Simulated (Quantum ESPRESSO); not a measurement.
# Si/AlP(110) interfaces: a series in the in-plane cubic lattice constant, part 2 of 10

Aim: how the results for Si/AlP(110) interfaces change with the in-plane cubic lattice constant.

Quantum ESPRESSO 7.5; plane-wave DFT, PBE, GBRV ultrasoft pseudopotentials.

So far. Step 2 (Variable-cell relaxation, 5.43 Å):  The last row is no step: it is a fresh SCF in the final cell with a new plane-wave basis, +0 meV from the row before.

## (3) Ground state, 5.43 Å

A bulk run at that cell gives the reference energy and levels.

File m0.first.bulk.in:

```
&control
  prefix = 'm0.first.bulk'
  outdir = './out'
  pseudo_dir = './pseudo'
  calculation = 'scf'
  tprnfor = .true.
/
&system
  ibrav = 0
  nat = 4
  ntyp = 1
  ecutwfc = 40
  ecutrho = 200
  occupations = 'smearing'
  smearing = 'fd'
  degauss = 0.002
  nbnd = 12
/
&electrons
  conv_thr = 1e-09
  mixing_beta = 0.4
  electron_maxstep = 120
/
ATOMIC_SPECIES
  Si  28.0850  si_pbe_v1.uspp.F.UPF
CELL_PARAMETERS angstrom
  5.43000000000000 0.00000000000000 0.00000000000000
  0.00000000000000 3.83958982200000 0.00000000000000
  0.00000000000000 0.00000000000000 3.89336879500000
ATOMIC_POSITIONS crystal
  Si  -0.000907525600 0.000000000000 0.000000000000
  Si  0.250907523200 0.500000000000 0.000000000000
  Si  0.499092474600 0.500000000000 0.500000000000
  Si  0.750907527800 0.000000000000 0.500000000000
K_POINTS automatic
  6 8 8 0 0 0
```

Launch:

```bash
$ OMP_NUM_THREADS=1 mpirun -n 4 pw.x -nk 4 -in m0.first.bulk.in > m0.first.bulk.out
```

What it wrote:

```text
[banner, memory and clock lines left out]
Program PWSCF v.7.5 starts
[citation notice left out]

[...]
Message from routine setup:
[...]
bravais-lattice index     =            0
     lattice parameter (alat)  =      10.2612  a.u.
     unit-cell volume          =     547.7808 (a.u.)^3
     number of atoms/cell      =            4
     number of atomic types    =            1
     number of electrons       =        16.00
     number of Kohn-Sham states=           12
     kinetic-energy cutoff     =      40.0000  Ry
     charge density cutoff     =     200.0000  Ry
     scf convergence threshold =      1.0E-09
     mixing beta               =       0.4000
     number of iterations used =            8  plain     mixing
     Exchange-correlation= SLA  PW   PBE  PBE
                           (   1   4   3   4   0   0   0)

[...]
PseudoPot. # 1 for Si read from file:
     ./pseudo/si_pbe_v1.uspp.F.UPF
     Pseudo is Ultrasoft + core correction, Zval =  4.0
     Generated by new atomic code, or converted to UPF format
     Using radial grid of  899 points,  6 beta functions with:
                l(1) =   0
                l(2) =   0
                l(3) =   1
                l(4) =   1
                l(5) =   2
                l(6) =   2
     Q(r) pseudized with  8 coefficients,  rinner =    0.900   0.900   0.900
                                                       0.900   0.900

     atomic species   valence    mass     pseudopotential
     Si                4.00    28.08500     Si( 1.00)

      4 Sym. Ops. (no inversion) found

[...]
number of k points=   100  Fermi-Dirac smearing, width (Ry)=  0.0020

     Number of k-points >= 100: set verbosity='high' to print them.

     Dense  grid:    26199 G-vectors     FFT dimensions: (  48,  36,  36)

     Smooth grid:    18725 G-vectors     FFT dimensions: (  45,  30,  30)

     Initial potential from superposition of free atoms

     starting charge      15.9973, renormalised to      16.0000
     Starting wfcs are   16 randomized atomic wfcs

     per-process dynamical memory:    31.8 Mb

     Self-consistent Calculation

     iteration #  1     ecut=    40.00 Ry     beta= 0.40
     Davidson diagonalization with overlap
     ethr =  1.00E-02,  avg # of iterations =  3.3

     Threshold (ethr) on eigenvalues was too large:
     Diagonalizing with lowered threshold

     Davidson diagonalization with overlap
     ethr =  6.42E-04,  avg # of iterations =  1.6

     total energy              =     -38.38924268 Ry
     estimated scf accuracy    <       0.10916939 Ry

     iteration #  2     ecut=    40.00 Ry     beta= 0.40
[...]
total energy              =     -38.38445729 Ry
     estimated scf accuracy    <       0.03152348 Ry

     iteration #  3     ecut=    40.00 Ry     beta= 0.40
[...]
total energy              =     -38.38614513 Ry
     estimated scf accuracy    <       0.00046105 Ry

     iteration #  4     ecut=    40.00 Ry     beta= 0.40
[...]
total energy              =     -38.38635780 Ry
     estimated scf accuracy    <       0.00000834 Ry

     iteration #  5     ecut=    40.00 Ry     beta= 0.40
[...]
total energy              =     -38.38636772 Ry
     estimated scf accuracy    <       0.00000033 Ry

     iteration #  6     ecut=    40.00 Ry     beta= 0.40
[...]
total energy              =     -38.38636783 Ry
     estimated scf accuracy    <       0.00000004 Ry

     iteration #  7     ecut=    40.00 Ry     beta= 0.40
[...]
total energy              =     -38.38636785 Ry
     estimated scf accuracy    <          5.4E-09 Ry

     iteration #  8     ecut=    40.00 Ry     beta= 0.40
[...]
End of self-consistent calculation

     Number of k-points >= 100: set verbosity='high' to print the bands.

     the Fermi energy is     6.3453 ev

!    total energy              =     -38.38636785 Ry
     estimated scf accuracy    <          3.6E-10 Ry
     smearing contrib. (-TS)   =      -0.00000004 Ry
     internal energy E=F+TS    =     -38.38636781 Ry

     The total energy is F=E-TS. E is the sum of the following terms:
     one-electron contribution =      10.01067646 Ry
     hartree contribution      =       2.25575897 Ry
     xc contribution           =     -17.20989125 Ry
     ewald contribution        =     -33.44291199 Ry

     convergence has been achieved in   8 iterations

     Forces acting on atoms (cartesian axes, Ry/au):

     atom    1 type  1   force =    -0.00002213    0.00000000    0.00000000
     atom    2 type  1   force =     0.00002214    0.00000000    0.00000000
     atom    3 type  1   force =    -0.00002215    0.00000000    0.00000000
     atom    4 type  1   force =     0.00002214    0.00000000    0.00000000

     Total force =     0.000044     Total SCF correction =     0.000002

[...]
```

Elapsed: 11 s, on 4 MPI ranks of Arm Neoverse V2, shared host; peak memory 0.33 GiB; 42 s of CPU time.

This step gave:

| Quantity | Value |
| --- | --- |
| free energy | -522.2731 eV |
| Fermi energy | 6.345 eV |
| valence top, on the run's zero | 6.098 eV |
| conduction bottom, on the run's zero | 6.599 eV |
| gap by band count | 0.5010 eV |

## (4) Potential by pp.x, 5.43 Å

plot_num = 11 writes the bare and Hartree potential, from which vacuum levels or, in a crystal, the mean potential are read.

File m0.first.bulk.pot.in:

```
&inputpp
  prefix = 'm0.first.bulk'
  outdir = './out'
  filplot = 'm0.first.bulk.pot.dat'
  plot_num = 11
/
```

Launch:

```bash
$ OMP_NUM_THREADS=1 mpirun -n 4 pp.x -in m0.first.bulk.pot.in > m0.first.bulk.pot.out
```

What it wrote:

```text
[banner, memory and clock lines left out]
Program POST-PROC v.7.5 starts

          URL

     ./out/m0.first.bulk.save/

     IMPORTANT: XC functional enforced from input :
     Exchange-correlation= PBE
                           (   1   4   3   4   0   0   0)
     Any further DFT definition will be discarded
     Please, verify this is what you really want

     Calling punch_plot, plot_num =  11
     Writing data to file  m0.first.bulk.pot.dat
     Message from routine chdens:
     namelist plot not found or invalid, exiting
```

Elapsed: 0.68 s, on 4 MPI ranks; peak memory 0.09 GiB; 2.4 s of CPU time.

Electrostatic potential energy of an electron; zero at the highest filled level of the SCF mesh. Table of potential energy, planar mean by z:

z (Å), potential energy, planar mean (eV) and a bar from the least value:
```
     0.00      -8.87 
     0.11      -8.62 #
     0.22      -7.90 ###
     0.43      -5.36 #############
     0.54      -3.86 ##################
     0.65      -2.47 #######################
     0.76      -1.35 ###########################
     0.87      -0.69 #############################
     1.08      -0.69 #############################
     1.19      -1.35 ###########################
     1.30      -2.47 #######################
     1.41      -3.86 ##################
     1.51      -5.36 #############
     1.73      -7.90 ###
     1.84      -8.62 #
     1.95      -8.87 
     2.05      -8.62 #
     2.27      -6.77 ########
     2.38      -5.36 #############
     2.49      -3.86 ##################
     2.60      -2.47 #######################
     2.70      -1.35 ###########################
     2.92      -0.48 ##############################
     3.03      -0.69 #############################
     3.14      -1.35 ###########################
     3.24      -2.47 #######################
     3.35      -3.86 ##################
     3.57      -6.77 ########
     3.68      -7.90 ###
     3.79      -8.62 #
```

(Continued in part 3 of 10.)

[Logs are printed without paths, hosts, clocks, repeated set-up lines and the standing remarks that a program may print on its own settings, such as how far it seeks lower states.]

[Hosts, paths, dates, database ids (printed as entryN), source tags and the programs' standing remarks are cut or masked in the printed files.]

[Maps of the electrostatic potential energy from the unnamed code leave out the sawtooth potential of an applied field or a dipole correction, so their vacuum need not be flat; planar profiles and work functions include it.]
